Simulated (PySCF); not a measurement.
Gas-phase reaction: ethylsilane + C₂H₆ + C₂H₃Cl ⇌ SiH₂Cl + 3 C₂H₅

Energies from PySCF (xtb for GFN2), thermal terms from the rigid-rotor harmonic-oscillator model, ideal gas at 1 bar. S°(298 K) at PBE0/def2-TZVP differs from the NASA 1993 table for C₂H₅ (+9 J/mol/K); whether the harmonic model or the table's entry is off was not settled. † marks an energy on the PBE0/def2-TZVP geometry and frequencies; other levels use their own. MP2 freezes the core. Open shells (unrestricted): SiH₂Cl (multiplicity 2), C₂H₅ (multiplicity 2); the rest are closed-shell singlets. GFN2 has no spin-polarisation term. SiH₂Cl: computed as isolated molecules; such fragments, hydroxides, amides, oligomers or adducts are transient or little studied in the gas. MP2 isn't extrapolated to the basis-set limit; its ΔH°(298 K) is 488.6 kJ in def2-SVP and 503.2 kJ in def2-TZVPP. The harmonic model lacks anharmonicity and excited electronic states, which grow with temperature; levels with a mode under 35 cm⁻¹ are left out. Internal rotation in ethylsilane, C₂H₆, C₂H₅ is treated as a harmonic vibration of one conformer, which makes the entropy rough.

| level | ΔE electronic, kJ | ΔH°(298 K), kJ | ΔS°(298 K), J/K | ΔG°(800 K), kJ |
|---|---|---|---|---|
| BLYP/def2-TZVP† | 463 | 440 | 242 | 243 |
| GFN2-xTB | 658 | 633 | 251 | 428 |
| HF/def2-TZVP† | 283 | 259 | 242 | 62 |
| M06-2X/def2-TZVP† | 498 | 474 | 242 | 277 |
| MP2/def2-TZVPP† | 527 | 503 | 242 | 306 |
| PBE/def2-SVP | 491 | 468 | 241 | 271 |
| ωB97X-V/def2-TZVP† | 507 | 483 | 242 | 286 |
ΔH° is lowest at HF/def2-TZVP† and highest at GFN2-xTB. No reference value is set beside these.
